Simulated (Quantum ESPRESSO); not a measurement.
Cs2YTlF6, space group Fm-3m (No. 225):

```
CELL_PARAMETERS angstrom
      0.00000     4.81253     4.81253
      4.81253     0.00000     4.81253
      4.81253     4.81253     0.00000
ATOMIC_POSITIONS crystal
  Cs 0.75000 0.75000 0.75000
  Cs 0.25000 0.25000 0.25000
  Y  0.00000 0.00000 0.00000
  Tl 0.50000 0.50000 0.50000
  F  0.77525 0.22475 0.22475
  F  0.22475 0.77525 0.77525
  F  0.22475 0.77525 0.22475
  F  0.77525 0.22475 0.77525
  F  0.22475 0.22475 0.77525
  F  0.77525 0.77525 0.22475
```
The cell comes from the Materials Project (a computed structure). It is Cs2YTlF6 in Fm-3m; whether this form has been observed was not checked. Stability against distortions was not tested. The run has no spin polarisation.

```tsv
site	Wyckoff letter	site symmetry
Cs	c	-43m
Y	a	m-3m
Tl	b	m-3m
F	e	4mm
```

Cores are frozen. Against all-electron runs on small test molecules, this scheme's |Vzz| missed by −6 to +4 % (−29 % in KF) on F.

### Question
Where does symmetry force the field gradient to vanish or to be axial, and what does PBE PAW (JTH datasets; density from pw.x of a modified build of Quantum ESPRESSO, gradients reconstructed from it by a script) give?

### Answer
```tsv
site	by symmetry	Vzz (a.u.)	η_Q
Cs	vanishes (cubic site)	0	–
Y	vanishes (cubic site)	0	–
Tl	vanishes (cubic site)	0	–
F	axial, η = 0 (an axis of order 3 or more)	0.101	0.00
```
